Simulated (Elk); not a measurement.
# Mn3GeP: magneto-optical Kerr spectrum

Aim: the polar Kerr rotation of Mn3GeP from the optical conductivity tensor.

Method: LDA (Perdew-Wang); all-electron APW+lo, Dirac cores, scalar-relativistic bands with second-variational spin-orbit coupling, in Elk 11.2.3 (patched build).

### 1. The starting structure

The structure is cubic, space group Pm-3m (No. 221). Conventional cell: a = 4.052 Å, b = 4.052 Å, c = 4.052 Å, α = 90.00°, β = 90.00°, γ = 90.00°. Mn has 2 P at 2.03 Å and 4 Ge at 2.87 Å and 8 Mn at 2.87 Å nearest. Ge has 12 Mn at 2.87 Å nearest. Nearest to P lie 6 Mn at 2.03 Å. invented: Mn3SnN (Pm-3m) with Ge for Sn, P for N. Farther neighbours are not listed.

The cell is a made-up one and need not be a known phase.

### 2. Ground state with spin–orbit coupling

In a ferromagnet the Kerr effect comes from exchange splitting and spin–orbit coupling together. The parallel order is imposed here; no other order was tried.

In this input [111] lies along z, the axis of the moments and of the light.

The last three numbers of an atom's line are a seed field in its sphere. It points against the wanted moment and shrinks by the factor reducebf each loop.

Input file elk.in:

```
tasks
  0
  15
  33
  73

xctype
  3

rgkmax
  7.0

nempty
  14

swidth
  0.003

reducebf
  0.5

epsengy
  1e-05

maxscl
  100

lmaxi
  3

spinpol
  .true.

spinorb
  .true.

cmagz
  .true.

sppath
  './'

avec
  6.03939684919 -1.61825150850 4.42114534067
  -1.61825150850 6.03939684919 4.42114534067
  -4.42114534067 -4.42114534067 4.42114534067

atoms
  3
  'Mn.in'
  3
  0.0000000000 0.5000000000 0.5000000000   0.000000 0.000000 -0.105000
  0.5000000000 0.0000000000 0.5000000000   0.000000 0.000000 -0.105000
  0.5000000000 0.5000000000 0.0000000000   0.000000 0.000000 -0.105000
  'Ge.in'
  1
  0.0000000000 0.0000000000 0.0000000000   0.000000 0.000000 0.000000
  'P.in'
  1
  0.5000000000 0.5000000000 0.5000000000   0.000000 0.000000 0.000000

ngridk
  6 6 6

plot3d
  0 0 0
  1 0 0
  0 1 0
  0 0 1
  21 21 21
```

The run is started by

```sh
> OMP_NUM_THREADS=4 elk
```

Numbers of over 12 decimals in the logs are rounded to 6 here.

The program printed:

```text
Warning(linengy): could not find 1 linearisation energies in s.c. loop 2
Warning(linengy): could not find 1 linearisation energies in s.c. loop 3
Warning(linengy): could not find 1 linearisation energies in s.c. loop 4
Warning(linengy): could not find 1 linearisation energies in s.c. loop 5
Warning(linengy): could not find 1 linearisation energies in s.c. loop 6
Warning(linengy): could not find 1 linearisation energies in s.c. loop 7
Warning(linengy): could not find 1 linearisation energies in s.c. loop 8
Warning(linengy): could not find 1 linearisation energies in s.c. loop 9
Warning(linengy): could not find 1 linearisation energies in s.c. loop 10
Warning(linengy): could not find 1 linearisation energies in s.c. loop 11
Warning(linengy): could not find 1 linearisation energies in s.c. loop 12
Warning(linengy): could not find 1 linearisation energies in s.c. loop 13
Warning(linengy): could not find 1 linearisation energies in s.c. loop 14
Warning(linengy): could not find 1 linearisation energies in s.c. loop 15
Warning(linengy): could not find 1 linearisation energies in s.c. loop 16
Warning(linengy): could not find 1 linearisation energies in s.c. loop 17
Warning(linengy): could not find 1 linearisation energies in s.c. loop 18
Warning(linengy): could not find 1 linearisation energies in s.c. loop 19
Warning(linengy): could not find 1 linearisation energies in s.c. loop 20
Warning(linengy): could not find 1 linearisation energies in s.c. loop 21
Warning(linengy): could not find 1 linearisation energies in s.c. loop 22
Warning(linengy): could not find 1 linearisation energies in s.c. loop 23
Warning(gndstate): core states of species 2 leak from the muffin-tin :   0.3314520400E-03
Warning(gndstate): core states of species 3 leak from the muffin-tin :   0.3374255671E-02
Warning(linengy): could not find 1 linearisation energies in s.c. loop 1
Warning(chksvso): spin-orbit splittings by the second variation are low [figures from our tests cut]: local-orbitals by j (lorbdm 7 and 8, zora) mend levels alone

--- INFO.OUT ---
┌─────────────────────────┐
│ Elk code version 11.2.3 │
└─────────────────────────┘

All units are atomic (Hartree, Bohr, etc.)

┌─────────────────────────────────────────────────┐
│ Ground-state run starting from atomic densities │
└─────────────────────────────────────────────────┘

Lattice vectors :
   6.039396849      -1.618251508       4.421145341
  -1.618251508       6.039396849       4.421145341
  -4.421145341      -4.421145341       4.421145341

Species : 1 (Mn)
 parameters loaded from : Mn.in
 name : manganese
 nuclear charge    :   -25.00000000
 electronic charge :    25.00000000
 atomic mass :    100145.9370
 muffin-tin radius :    1.971560441
 number of radial points in muffin-tin :    497
 inner part over the whole radius :   0.9760594694E-02
 number on inner part of muffin-tin    :    348
 approximate nuclear radius :   0.7074591925E-04
 number of mesh points to nuclear radius :    168
 atomic positions (lattice), magnetic fields (Cartesian) :
  1 :   0.00000000  0.50000000  0.50000000    0.00000000  0.00000000 -0.10500000
  2 :   0.50000000  0.00000000  0.50000000    0.00000000  0.00000000 -0.10500000
  3 :   0.50000000  0.50000000  0.00000000    0.00000000  0.00000000 -0.10500000

Species : 2 (Ge)
 parameters loaded from : Ge.in
 name : germanium
 nuclear charge    :   -32.00000000
 electronic charge :    32.00000000
 atomic mass :    132414.6196
 muffin-tin radius :    2.400000000
 number of radial points in muffin-tin :    497
 inner part over the whole radius :   0.9750779914E-02
 number on inner part of muffin-tin    :    351
 approximate nuclear radius :   0.7637961215E-04
 number of mesh points to nuclear radius :    170
 atomic positions (lattice), magnetic fields (Cartesian) :
  1 :   0.00000000  0.00000000  0.00000000    0.00000000  0.00000000  0.00000000

Species : 3 (P)
 parameters loaded from : P.in
 name : phosphorus
 nuclear charge    :   -15.00000000
 electronic charge :    15.00000000
 atomic mass :    56461.71230
 muffin-tin radius :    1.807263738
 number of radial points in muffin-tin :    397
 inner part over the whole radius :   0.9636244219E-02
 number on inner part of muffin-tin    :    275
 approximate nuclear radius :   0.6081821256E-04
 number of mesh points to nuclear radius :    126
 atomic positions (lattice), magnetic fields (Cartesian) :
  1 :   0.50000000  0.50000000  0.50000000    0.00000000  0.00000000  0.00000000

Total number of atoms per unit cell :    5
Total muffin-tin volume :    178.9348728
 ratio of muffin-tin to unit cell volume :   0.3984820202

Spin treatment :
 spin-polarised
 spin-orbit coupling
 global magnetic field (Cartesian) :    0.000000000       0.000000000       0.000000000
 collinear magnetisation in z-direction

Number of Bravais lattice symmetries :   48
Number of crystal symmetries         :    6
Crystal has inversion symmetry
Real symmetric eigensolver will be used

k-point grid :      6     6     6
k-point offset :    0.000000000       0.000000000       0.000000000
k-point set is reduced with full crystal symmetry group
Total number of k-points :       40

Muffin-tin radius times maximum |G+k| :    7.000000000
 using average radius
Maximum |G+k| for APW functions       :    3.457833429
Maximum (1/2)|G+k|²                   :    5.978306012
Maximum |G| for potential and density :    12.00000000
Constant for pseudocharge density :    7
 order of it for each species :   14  14  14
 order of it for pair densities of each species (exact exchange by exxq0 0: 14) :    9  14   7
Radial integration step length :    1

G-vector grid sizes :     30    30    30
Number of G-vectors :    13133

Maximum angular momentum used for
 APW functions            :    8
 outer part of muffin-tin :    6
 inner part of muffin-tin :    3

Number of empty states         :     70
Total number of valence states :    206
Total number of core states    :     58

Third-order local-orbitals added for an l without core states : T
Total number of local-orbitals :     94

Exchange-correlation functional :      3     0     0
 Perdew-Wang/Ceperley-Alder, Phys. Rev. B 45, 13244 (1992)
 gradient requirement :    0
 local density approximation (LDA)

Smearing type :    3
 Fermi-Dirac
Smearing width :   0.3000000000E-02
Effective electronic temperature (K) :    947.3250744

Mixing type :    3
 Broyden mixing, J. Phys. A: Math. Gen. 17, L317 (1984)

Kohn-Sham potential initialised from atomic data

┌──────────────────────────────┐
│ Self-consistent loop started │
└──────────────────────────────┘

┌─────────────────┐
│ Loop number : 1 │
└─────────────────┘

Energies :
 Fermi                       :     0.246261
 sum of occupied eigenvalues :     -3408.3042923102
 electron kinetic            :      5991.8459859939
 core electron kinetic       :      5465.9443876051
 Coulomb                     :     -11649.825226117
 Coulomb potential           :     -9057.1911463995
 nuclear-nuclear             :     -968.31181988514
 electron-nuclear            :     -12333.832934130
 Hartree                     :      1652.3195278983
 Madelung                    :     -7121.2296529171
 xc potential                :     -342.67851742611
 xc effective B-field        :    -0.229935
 external B-field            :      0.000000
 exchange                    :     -239.52362743269
 correlation                 :     -10.417251579993
 electron entropic           :    -0.51907805964604E-02
 total energy                :     -5907.9253099162
 (external B-field energy excluded from total)

Density of states at Fermi energy :    182.1538635
 (states/Hartree/unit cell)

Estimated indirect band gap :   0.4421303925E-03
 from k-point 4 to k-point 28
Estimated direct band gap   :   0.1182986434E-02
 at k-point 15

Charges :
 core                        :    58.00000000
 valence                     :    64.00000000
 interstitial                :    9.565748398
 muffin-tins (core leakage)
  species : 1 (Mn)
   atom 1                    :    23.19759693     ( -0.3416686226E-05)
   atom 2                    :    23.19759693     ( -0.3416686226E-05)
   atom 3                    :    23.19759693     ( -0.3416686226E-05)
  species : 2 (Ge)
   atom 1                    :    29.78203086     (  0.3570053681E-03)
  species : 3 (P)
   atom 1                    :    13.05942995     (  0.3480659190E-02)
 total in muffin-tins        :    112.4342516
 total calculated charge     :    121.9960169
 total charge                :    122.0000000
 error                       :   0.3983056641E-02

Moments :
 interstitial                :   0.1441234600
 muffin-tins
  species : 1 (Mn)
   atom 1                    :    1.923536735
   atom 2                    :    1.923536735
   atom 3                    :    1.923536735
  species : 2 (Ge)
   atom 1                    :  -0.1224525582
  species : 3 (P)
   atom 1                    :  -0.9090954034E-01
 total in muffin-tins        :    5.557248107
 total moment                :    5.701371567

[... earlier loops left out ...]

┌──────────────────┐
│ Loop number : 23 │
└──────────────────┘

Energies :
 Fermi                       :     0.359798
 sum of occupied eigenvalues :     -3398.6186201883
 electron kinetic            :      5992.9424619271
 core electron kinetic       :      5466.9646083925
 Coulomb                     :     -11650.083371575
 Coulomb potential           :     -9061.2229356170
 nuclear-nuclear             :     -968.31181988514
 electron-nuclear            :     -12330.196938285
 Hartree                     :      1648.4253865946
 Madelung                    :     -7119.4719037668
 xc potential                :     -330.26598748979
 xc effective B-field        :    -0.72158804252137E-01
 external B-field            :      0.000000
 exchange                    :     -239.15397570673
 correlation                 :     -10.416243314532
 electron entropic           :    -0.39058743402930E-02
 total energy                :     -5906.7150345438
 (external B-field energy excluded from total)

Density of states at Fermi energy :    131.8747740
 (states/Hartree/unit cell)

Estimated indirect band gap :   0.7664776755E-03
 from k-point 7 to k-point 5
Estimated direct band gap   :   0.2772682984E-02
 at k-point 10

Charges :
 core                        :    58.00000000
 valence                     :    64.00000000
 interstitial                :    9.880803854
 muffin-tins (core leakage)
  species : 1 (Mn)
   atom 1                    :    23.04449535     ( -0.3416709516E-05)
   atom 2                    :    23.04449535     ( -0.3416709516E-05)
   atom 3                    :    23.04449535     ( -0.3416709516E-05)
  species : 2 (Ge)
   atom 1                    :    30.37023906     (  0.3314520400E-03)
  species : 3 (P)
   atom 1                    :    12.61547103     (  0.3374255671E-02)
 total in muffin-tins        :    112.1191961
 total calculated charge     :    121.9961609
 total charge                :    122.0000000
 error                       :   0.3839079726E-02

Moments :
 interstitial                :   0.1439773324
 muffin-tins
  species : 1 (Mn)
   atom 1                    :    1.014635654
   atom 2                    :    1.014635654
   atom 3                    :    1.014635654
  species : 2 (Ge)
   atom 1                    :  -0.8781543903E-01
  species : 3 (P)
   atom 1                    :  -0.5618751343E-01
 total in muffin-tins        :    2.899904009
 total moment                :    3.043881342

┌──────────────────────────────┐
│ Self-consistent loop stopped │
└──────────────────────────────┘

Warning : core states of species 2 leak from the muffin-tin :   0.3314520400E-03

Warning : core states of species 3 leak from the muffin-tin :   0.3374255671E-02

Wrote STATE.OUT
```

Run time: 12 min. Hardware: 4 threads of Intel Xeon 6975P-C (Granite Rapids), shared host; peak memory 0.39 GiB; 44 min of CPU time.

Spin moment in the muffin-tin sphere by atom:

```csv
atom,spin moment in the muffin-tin sphere (μB)
Mn1,1.01
Mn2,1.01
Mn3,1.01
Ge4,-0.09
P5,-0.06
```

This step gave:

```yaml
density_of_states_at_the_fermi_level: 4.846 states/eV/cell
moment_between_the_spheres: 0.1440 μB
magnetization: 3.044 μB
final_state: ferromagnetic
```

After 23 cycles the largest moment stands at 1.01 μB.

Orbital moment <L> in the sphere by atom:

```csv
atom,x (μB),y (μB),z (μB),size
Mn1,0.0023,-0.0006,0.0069,0.0073
Mn2,-0.0006,0.0023,0.0069,0.0073
Mn3,-0.0017,-0.0017,0.0069,0.0073
Ge4,0.0000,0.0000,0.0009,0.0009
P5,0.0000,0.0000,-0.0001,0.0001
```

### 3. States and momentum matrix elements on a finer mesh

Optical spectra need more k points than the density, so the states are solved once on a finer mesh in the saved potential.

Input file elk.in:

```
tasks
  1
  120

xctype
  3

rgkmax
  7.0

nempty
  14

swidth
  0.003

reducebf
  0.5

epsengy
  1e-05

maxscl
  1

lmaxi
  3

spinpol
  .true.

spinorb
  .true.

cmagz
  .true.

sppath
  './'

avec
  6.03939684919 -1.61825150850 4.42114534067
  -1.61825150850 6.03939684919 4.42114534067
  -4.42114534067 -4.42114534067 4.42114534067

atoms
  3
  'Mn.in'
  3
  0.0000000000 0.5000000000 0.5000000000   0.000000 0.000000 -0.000105
  0.5000000000 0.0000000000 0.5000000000   0.000000 0.000000 -0.000105
  0.5000000000 0.5000000000 0.0000000000   0.000000 0.000000 -0.000105
  'Ge.in'
  1
  0.0000000000 0.0000000000 0.0000000000   0.000000 0.000000 0.000000
  'P.in'
  1
  0.5000000000 0.5000000000 0.5000000000   0.000000 0.000000 0.000000

ngridk
  10 10 10
```

The run is started by

```sh
> OMP_NUM_THREADS=4 elk
```

The program printed:

```text
Warning(gndstate): core states of species 2 leak from the muffin-tin :   0.3314520388E-03
Warning(gndstate): core states of species 3 leak from the muffin-tin :   0.3374255708E-02
Warning(chksvso): spin-orbit splittings by the second variation are low [figures from our tests cut]: local-orbitals by j (lorbdm 7 and 8, zora) mend levels alone
Warning(linengy): could not find 1 linearisation energies in s.c. loop 1

--- INFO.OUT ---
┌─────────────────────────┐
│ Elk code version 11.2.3 │
└─────────────────────────┘

All units are atomic (Hartree, Bohr, etc.)

┌──────────────────────────────────────────┐
│ Ground-state run resuming from STATE.OUT │
└──────────────────────────────────────────┘

Lattice vectors :
   6.039396849      -1.618251508       4.421145341
  -1.618251508       6.039396849       4.421145341
  -4.421145341      -4.421145341       4.421145341

Species : 1 (Mn)
 muffin-tin radius :    1.971560441
 atomic positions (lattice), magnetic fields (Cartesian) :
  1 :   0.00000000  0.50000000  0.50000000    0.00000000  0.00000000  0.00000000
  2 :   0.50000000  0.00000000  0.50000000    0.00000000  0.00000000  0.00000000
  3 :   0.50000000  0.50000000  0.00000000    0.00000000  0.00000000  0.00000000

Species : 2 (Ge)
 muffin-tin radius :    2.400000000
 atomic positions (lattice), magnetic fields (Cartesian) :
  1 :   0.00000000  0.00000000  0.00000000    0.00000000  0.00000000  0.00000000

Species : 3 (P)
 muffin-tin radius :    1.807263738
 atomic positions (lattice), magnetic fields (Cartesian) :
  1 :   0.50000000  0.50000000  0.50000000    0.00000000  0.00000000  0.00000000

Total number of atoms per unit cell :    5
Total muffin-tin volume :    178.9348728
 ratio of muffin-tin to unit cell volume :   0.3984820202

[...]
xc potential                :     -330.26712514425
 xc effective B-field        :    -0.72588503343599E-01
 external B-field            :      0.000000
 exchange                    :     -239.15436764282
 correlation                 :     -10.416209478642
 electron entropic           :    -0.38136901977086E-02
 total energy                :     -5906.7144527211
 (external B-field energy excluded from total)

Density of states at Fermi energy :    126.9017340
 (states/Hartree/unit cell)

Estimated indirect band gap :   0.4378058525E-05
 from k-point 130 to k-point 145
Estimated direct band gap   :   0.2475175881E-02
 at k-point 137

Charges :
 core                        :    58.00000000
 valence                     :    64.00000000
 interstitial                :    9.880732615
 muffin-tins (core leakage)
  species : 1 (Mn)
   atom 1                    :    23.04434316     ( -0.3416710287E-05)
   atom 2                    :    23.04434316     ( -0.3416710287E-05)
   atom 3                    :    23.04434316     ( -0.3416710287E-05)
  species : 2 (Ge)
   atom 1                    :    30.37077445     (  0.3314520388E-03)
  species : 3 (P)
   atom 1                    :    12.61546345     (  0.3374255708E-02)
 total in muffin-tins        :    112.1192674
 total calculated charge     :    121.9961559
 total charge                :    122.0000000
 error                       :   0.3844096724E-02

Moments :
 interstitial                :   0.1447016218
 muffin-tins
  species : 1 (Mn)
   atom 1                    :    1.017573577
   atom 2                    :    1.017573577
   atom 3                    :    1.017573577
  species : 2 (Ge)
   atom 1                    :  -0.8783380340E-01
  species : 3 (P)
   atom 1                    :  -0.5658355113E-01
 total in muffin-tins        :    2.908303375
 total moment                :    3.053004997

┌──────────────────────────────┐
│ Self-consistent loop stopped │
└──────────────────────────────┘

Warning : core states of species 2 leak from the muffin-tin :   0.3314520388E-03

Warning : core states of species 3 leak from the muffin-tin :   0.3374255708E-02
```

The job ended after 3.3 min (4 threads; peak memory 1 GiB; 13 min of CPU time).

Read from the output:

```
magnetization  : 3.053 μB
largest moment : 1.018 μB
```

[end of part 1 of 2]

[Logs and program files are shortened in this print: banners, set-up blocks, solver, clock and traceback lines can be left out without a mark of their own.]

[Logs are printed without paths, hosts, clocks, repeated set-up lines and the standing remarks that a program may print on its own settings, such as how far it seeks lower states.]

[Hosts, paths, dates, database ids (printed as entryN), source tags and the programs' standing remarks are cut or masked in the printed files.]

[Where a cell is said to come from a database of computed structures, the database is the Materials Project.]
